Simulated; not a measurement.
Input and output of a self-consistent single point for a (100) slab of TiC (cut from a parent of space group no. 225; 8 atoms in the cell).

Level of theory: PBE (plane waves, PAW).

The change in words: vacuum of 6 angstrom (first run: 14 Å); efield.axis: default → 3; efield.dipole_correction: default → true. Reference geometry:
```
CELL_PARAMETERS angstrom
      3.05259     0.00000     0.00000
     -3.05259     3.05259     0.00000
      0.00000     0.00000    20.47550
ATOMIC_POSITIONS crystal
  C  0.00000 0.00000 0.34187
  C  0.00000 0.50000 0.44729
  C  0.00000 0.00000 0.55271
  C  0.00000 0.50000 0.65813
  Ti 0.00000 0.00000 0.44729
  Ti 0.00000 0.50000 0.34187
  Ti 0.00000 0.00000 0.65813
  Ti 0.00000 0.50000 0.55271
```

Reference input (self-consistent single point, DFT, PBE, plane waves, default PAW files): basis.ecutwfc = 420 eV; kpoints.mp_grid.grid = 12 12 1; hamiltonian.xc = pbe; hamiltonian.pseudopotentials = {kind: paw} (the program's default PAW files); scf.occupations.method = fermi_dirac; scf.occupations.width = 0.1 eV. This run's input differs from it in these lines:

Input for the program:
```diff
@@ -5,12 +5,12 @@
     - [-3.05258700, 3.05258700, 0.00000000]
-    - [0.00000000, 0.00000000, 20.47549800]
+    - [0.00000000, 0.00000000, 12.47549900]
   atoms:
-    - { symbol: C, position: [0.00000000, 0.00000000, 0.34187200] }
-    - { symbol: C, position: [0.00000000, 0.50000000, 0.44729100] }
-    - { symbol: C, position: [0.00000000, 0.00000000, 0.55270900] }
-    - { symbol: C, position: [0.00000000, 0.50000000, 0.65812800] }
-    - { symbol: Ti, position: [0.00000000, 0.00000000, 0.44729100] }
-    - { symbol: Ti, position: [0.00000000, 0.50000000, 0.34187200] }
-    - { symbol: Ti, position: [0.00000000, 0.00000000, 0.65812800] }
-    - { symbol: Ti, position: [0.00000000, 0.50000000, 0.55270900] }
+    - { symbol: C, position: [0.00000000, 0.00000000, 0.24047100] }
+    - { symbol: C, position: [0.00000000, 0.50000000, 0.41349100] }
+    - { symbol: C, position: [0.00000000, 0.00000000, 0.58650900] }
+    - { symbol: C, position: [0.00000000, 0.50000000, 0.75952900] }
+    - { symbol: Ti, position: [0.00000000, 0.00000000, 0.41349100] }
+    - { symbol: Ti, position: [0.00000000, 0.50000000, 0.24047100] }
+    - { symbol: Ti, position: [0.00000000, 0.00000000, 0.75952900] }
+    - { symbol: Ti, position: [0.00000000, 0.50000000, 0.58650900] }
 basis:
@@ -24,2 +24,5 @@
     kind: paw
+efield:
+  axis: 3
+  dipole_correction: true
 scf:
@@ -31,3 +34,2 @@
   eigenvalues: true
-  stress: true
```

Log, with long lists cut:

```
SCF iter   1: F=—  HF=-11007.026451 eV  |F-HF|=—  |Δ(HF+E_count)|=         —  Δρ=3.47e-3  dr2=2.47e-2  ethr=1.77e-3  p=0.000 e·Å  D=2.44e-14 V/Å  ΔV_dip=-0.00 eV  dr2_dipole=1.23e-6  V_vac-E_F(+/−)=3.21/3.46 eV  ⟨swp⟩=5.5  Hψ=4484  notcnv=0
all-band conjugate gradients solve this SCF's bands
efield: sawtooth ramp at fractional position 0.9500 (placed from the atoms, in the widest stretch of the axis that holds none …
   [... lines left out ...]
WARN: efield: at this solve's end the planar-averaged density reaches 3.70e-2 e/Å³ inside the ramp window [0.8698, 0.1302] (bound 1e-5 e/Å³) …
SCF 1 converged in 7 iterations: F = -11007.027439 eV  dr2 = 3.10e-8
Free energy (F): -11007.027439 eV
Internal energy: -11006.980908 eV  (E = F + TS)
E sigma→0 (E₀):  -11007.004174 eV
Entropy (-TS):   -0.046530 eV (-5.816 meV/atom)
Fermi energy:    9.109685 eV
Dipole field:    D = 0.000000 V/Å  (p = 0.000000 e·Å, saw-weighted, corrected)
Work function:   Φ+ = withheld (plateau slope 4.5e0 eV/Å)   Φ− = withheld (plateau slope 3.1e0 eV/Å)
Levels:          The Fermi level and band energies are counted from a zero that moves with the ramp; work functions are not
Vacuum region:   at the solve's end the planar-averaged density reaches 3.70e-2 e/Å³ inside the ramp window [0.8698, 0.1302] (bound 1e-5 e/Å³)
--- Forces (eV/Å), atoms counted from 1 ---
  atom   1  C      0.00000000     0.00000000    -1.06574547
  atom   2  C      0.00000000     0.00000000    -0.49816017
  atom   3  C      0.00000000     0.00000000     0.49816169
  atom   4  C     -0.00000000     0.00000000     1.06574764
  atom   5  Ti     0.00000000     0.00000000     0.17539280
  atom   6  Ti    -0.00000000     0.00000000     1.39349533
  atom   7  Ti     0.00000000     0.00000000    -1.39349491
  atom   8  Ti     0.00000000    -0.00000000    -0.17539544
```

The run converged in 7 iterations. Against the reference run the free energy goes up by 1.9 meV/atom and the largest force goes from 1.342 to 1.393 eV/Å.

The starting cell has typed, rounded lattice constants, without a prior relaxation at this level. The slab is cut from that crystal, and its faces are unrelaxed. Its lattice was rescaled by up to half a per cent. Spin polarisation is off. Forces in this geometry exceed 1 eV/Å.
